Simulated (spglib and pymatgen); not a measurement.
This cell was written in a non-standard basis with a shifted origin.

```
CELL_PARAMETERS angstrom
      0.00000   -10.92898     0.00000
      0.00000    10.92898    -7.63391
      1.52443    -5.46449     0.00000
ATOMIC_POSITIONS crystal
  Ag 0.45586 0.94767 0.09281
  Ag 0.44686 0.44767 0.09281
  F  0.87905 0.24565 0.09281
  F  0.76207 0.44767 0.09281
  F  0.14065 0.94767 0.09281
  F  0.02367 0.14969 0.09281
  F  0.61963 0.74565 0.09281
  F  0.28309 0.64969 0.09281
  Ni 0.45136 0.19767 0.09281
  Ni 0.95136 0.69767 0.09281
```

Problem. Find the space group, the conventional cell and the occupied Wyckoff positions.

Solution. Orthorhombic, point group mmm, Pearson symbol oS20; the primitive cell holds 10 atoms. Sites, in one of the equivalent choices of origin:

Space group Cmcm (No. 63); a = 3.049 Å, b = 10.929 Å, c = 7.634 Å, α = 90.00°, β = 90.00°, γ = 90.00°

| atom | site | symmetry | x | y | z |
|---|---|---|---|---|---|
| Ni | 4a | 2/m.. | 0.0000 | 0.0000 | 0.0000 |
| Ag | 4c | m2m | 0.0000 | 0.2545 | 0.2500 |
| F | 8f | m.. | 0.0000 | 0.6203 | 0.0480 |
| F | 4c | m2m | 0.0000 | 0.0607 | 0.7500 |

Coordinates from mp-998429 of the Materials Project (computed, not measured). (spglib and pymatgen; tolerance 0.01 Å.)
